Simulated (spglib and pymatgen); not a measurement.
CePRu2C: a form to analyse

```yaml
crystal:
  lattice:
    - [1.93576, -5.53686, 0.00000]
    - [1.93576, 5.53686, 0.00000]
    - [0.00000, 0.00000, 7.10857]
  atoms:
    - { symbol: Ce, position: [0.95253, 0.04747, 0.25000] }
    - { symbol: Ce, position: [0.04747, 0.95253, 0.75000] }
    - { symbol: P, position: [0.22870, 0.77130, 0.25000] }
    - { symbol: P, position: [0.77130, 0.22870, 0.75000] }
    - { symbol: Ru, position: [0.33309, 0.66691, 0.94524] }
    - { symbol: Ru, position: [0.66691, 0.33309, 0.05476] }
    - { symbol: Ru, position: [0.66691, 0.33309, 0.44524] }
    - { symbol: Ru, position: [0.33309, 0.66691, 0.55476] }
    - { symbol: C, position: [0.50000, 0.50000, 0.50000] }
    - { symbol: C, position: [0.50000, 0.50000, 0.00000] }
```

Q: Convert this structure to an XYZ file.

A: 
```xyz
10
Lattice="1.9358 -5.5369 0.0000 1.9358 5.5369 0.0000 0.0000 0.0000 7.1086" Properties=species:S:1:pos:R:3 pbc="T T T"
Ce     1.9358    -5.0112     1.7771
Ce     1.9358     5.0112     5.3314
P      1.9358     3.0043     1.7771
P      1.9358    -3.0043     5.3314
Ru     1.9358     1.8483     6.7193
Ru     1.9358    -1.8483     0.3893
Ru     1.9358    -1.8483     3.1650
Ru     1.9358     1.8483     3.9436
C      1.9358     0.0000     3.5543
C      1.9358     0.0000     0.0000
```

Coordinates from mp-1080729 of the Materials Project (computed, not measured). By spglib and pymatgen, symprec 0.01 Å.
